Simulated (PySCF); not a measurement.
CH7FN2Si2. Atoms are numbered in the order given.

```xyz
13

N      1.7442    -1.7580    -0.2137
Si     0.1754    -1.1128    -0.5173
N     -0.8563    -0.9792     0.8862
C     -1.3148     0.4027     1.1145
Si    -0.4177     1.1605    -0.4014
F      0.7372     2.2452     0.0289
H      2.2086    -2.3658    -0.8796
H      2.3947    -1.3292     0.4362
H     -0.3171    -1.9484    -1.6565
H     -1.1707    -1.7027     1.5280
H     -0.9709     0.8269     2.0775
H     -2.4153     0.5153     1.0750
H     -1.2982     1.8743    -1.3731
```
Charge 0, spin multiplicity 1.

Coordinates come from a B3LYP-D3(BJ)/def2-SVP optimisation. The structure was generated by enumeration; whether it is a known compound was not checked. The values are those of a single conformer.

These are SMD-M06-2X/6-31G* run with PySCF values and carry that method's errors.

Solvation free energies are E(SMD) − E(gas) at the gas-phase geometry, for 1 M in both phases. In vacuum the dipole moment is 1.60 D.

Computed solvation free energies in water, benzene, acetonitrile:
```csv
solvent,ΔG(solv) (kcal/mol),its non-electrostatic (CDS) part,dipole (D)
water,-1.7,4.7,1.90
benzene,-2.5,0.4,1.76
acetonitrile,-4.9,1.4,1.90
```
